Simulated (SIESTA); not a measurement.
Input and output of a relaxation of cell and atoms for CdS (F-43m, 2 atoms in the cell) (SIESTA).

Method: GGA PBE, numerical atomic orbitals DZP, PseudoDojo PBE standard norm-conserving potentials (rewritten from UPF to PSML) run with SIESTA.

```
CELL_PARAMETERS angstrom
      0.00000     2.88351     2.88351
      2.88351     0.00000     2.88351
      2.88351     2.88351     0.00000
ATOMIC_POSITIONS crystal
  Cd 0.00000 0.00000 0.00000
  S  0.25000 0.25000 0.25000
```

Reference input (self-consistent single point, DFT, GGA PBE, numerical atomic orbitals DZP, PseudoDojo PBE standard norm-conserving potentials (rewritten from UPF to PSML)): XC.functional = GGA; XC.authors = PBE; potentials = PseudoDojo PBE standard; PAO.BasisSize = DZP; PAO.EnergyShift = 0.005 Ry; MeshCutoff = 350 Ry; kgrid.MonkhorstPack = 10 10 10; OccupationFunction = FD; ElectronicTemperature = 10 K; MaxSCFIterations = 150; SCF.Mixer.Method = Broyden; SCF.Mixer.Weight = 0.25. This run's input differs from it in these lines:

```diff
@@ -41,2 +41,7 @@
 Diag.ParallelOverK           true
+MD.TypeOfRun                 CG
+MD.Steps                     40
+MD.MaxForceTol               0.02 eV/Ang
+MD.VariableCell              true
+MD.MaxStressTol              0.05 GPa
 WriteForces                  true
```

Output, abridged:

```
        iscf     Eharris(eV)        E_KS(eV)     FreeEng(eV)     dDmax    Ef(eV) dHmax(eV)
   scf:    1    -5060.698930    -5068.512519    -5068.512519  1.621816 -3.590218  9.655731
   scf:    2    -5071.795882    -5070.421864    -5070.421864  0.239296 -3.505613  3.643402
   scf:    3    -5070.832553    -5070.708004    -5070.708004  0.135510 -4.298145  0.266857
   scf:    4    -5070.703595    -5070.707057    -5070.707057  0.024735 -4.494642  0.355694
   scf:    5    -5070.710149    -5070.708825    -5070.708825  0.007357 -4.457641  0.177238
   [... 4 lines left out ...]
   scf:   10    -5070.709330    -5070.709329    -5070.709329  0.000505 -4.414934  0.000290
   scf:   11    -5070.709329    -5070.709329    -5070.709329  0.000031 -4.415090  0.000145
   scf:   12    -5070.709329    -5070.709329    -5070.709329  0.000011 -4.415138  0.000111
   scf:   13    -5070.709329    -5070.709329    -5070.709329  0.000009 -4.415172  0.000087
SCF Convergence by DM+H criterion
max |DM_out - DM_in|         :     0.0000088112
max |H_out - H_in|      (eV) :     0.0000870247
SCF cycle converged after 13 iterations

Using DM_out to compute the final energy and forces

siesta: E_KS(eV) =            -5070.7093

siesta: E_KS - E_eggbox =     -5070.7093

siesta: Atomic forces (eV/Ang):
     1   -0.000135   -0.000135   -0.000135
     2    0.000134    0.000134    0.000134
   Tot   -0.000001   -0.000001   -0.000001
   Max    0.000135
   Res    0.000135    sqrt( Sum f_i^2 / 3N )
   Max    0.000135    constrained

Stress tensor Voigt[x,y,z,yz,xz,xy] (kbar):      -51.94      -51.94      -51.94       -0.09       -0.09       -0.09
(Free)E + p*V (eV/cell)    -5069.1549
Target enthalpy (eV/cell)    -5070.7093

siesta: Stress tensor (static) (eV/Ang**3):
   [... lines left out ...]
siesta: Pressure (static):         51.93934553  kBar
siesta: Pressure (total):         51.93934553  kBar
No target stress found, assuming hydrostatic MD.TargetPressure.
Target stress (kBar)
outcell: Cell volume (Ang**3)        :     51.6655
        iscf     Eharris(eV)        E_KS(eV)     FreeEng(eV)     dDmax    Ef(eV) dHmax(eV)
siesta: Pressure (static):         -0.49476817  kBar
siesta: Pressure (total):         -0.49476817  kBar
outcell: Cell volume (Ang**3)        :     51.6655
siesta: FreeEng =     -5070.764383
   [... lines left out ...]
               3s      3s      3py     3pz     3px     3py     3pz     3px
               3Pdxy   3Pdyz   3Pdz2   3Pdxz   3Pdx2-y2
   2  6.371   1.697   0.070   1.430   1.430   1.430   0.070   0.070   0.070
              0.024   0.024   0.017   0.024   0.017

mulliken: Qtot =       26.000

Mulliken Atomic Populations:
Atom #   charge [q] valence [e]  Species
     1     0.371052   19.628948  Cd
     2    -0.371052    6.371052  S
 Total     0.000000
```

The run converged. 

Summary of the result:
```
Item                                                                                                                  Value
------------------------------------------------  -------------------------------------------------------------------------
Free energy E − TS                                                                                            -5070.7644 eV
Top of the valence band (on the code's own zero)                                                                   -4.85 eV
Gap on the k-point mesh                                                                                             1.29 eV
Pressure                                                                                                          -0.05 GPa
Largest force (vector length)                                                                                    0.002 eV/Å
Final cell                                        a = 4.181 Å, b = 4.181 Å, c = 4.181 Å, α = 59.99°, β = 59.99°, γ = 59.99°
Final volume per atom                                                                                              25.83 Å³
Relaxation steps                                                                                                         10
```

The starting cell comes from a database of computed structures (which also holds hypothetical and non-ambient phases and stackings), without a prior relaxation at this level. Its lattice was rescaled by a random factor within 2.5 % of one. Values carry the incompleteness of an atom-centred basis.

Cost on one core of a shared machine: roughly 2 min.
